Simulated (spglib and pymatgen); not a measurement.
# ErGa₃Os in Pm-3m

```cif
data_Er3Ga9Os3
_chemical_formula_sum 'Er3 Ga9 Os3'
_space_group_name_H-M_alt 'Pm-3m'
_space_group_IT_number 221
_space_group_name_Hall '-P 4 2 3'
_cell_length_a 6.35239
_cell_length_b 6.35239
_cell_length_c 6.35239
_cell_angle_alpha 90.000
_cell_angle_beta 90.000
_cell_angle_gamma 90.000
loop_
_atom_site_label
_atom_site_type_symbol
_atom_site_symmetry_multiplicity
_atom_site_Wyckoff_symbol
_atom_site_fract_x
_atom_site_fract_y
_atom_site_fract_z
_atom_site_occupancy
Er1 Er 3 d 0.00000 0.00000 0.50000 1
Ga1 Ga 8 g 0.28940 0.28940 0.28940 1
Ga2 Ga 1 a 0.00000 0.00000 0.00000 1
Os1 Os 3 c 0.00000 0.50000 0.50000 1
```

Q: Do the factor-group analysis of the Γ-point phonons.

A: Point group m-3m, 15 atoms in the primitive cell, 45 modes. Γ = A1g + Eg + T1g + 2T2g + A2u + Eu + 7T1u + 3T2u. Acoustic: T1u. IR active: 6T1u. Raman active: A1g + Eg + 2T2g. Silent: T1g + A2u + Eu + 3T2u. (Labels as in phonopy's character tables, standard setting.)

Q: Which tensor components does the point group allow?

A: Point group: m-3m
Centre of inversion: yes
Chiral (Sohncke) group: no
Spontaneous polarisation: forbidden
Dielectric tensor: 1 independent; non-zero ε11, ε22, ε33
Piezoelectric tensor: all zero
Elastic tensor: 3 independent; non-zero C11, C12, C13, C22, C23, C33, C44, C55, C66

(Cartesian frame: a along x, b in the xy plane; Voigt indices.)

The structure is the DFT-relaxed one (GGA, GGA+U or r2SCAN) of Materials Project entry mp-1213036. Analysis: spglib and pymatgen, 0.01 Å.
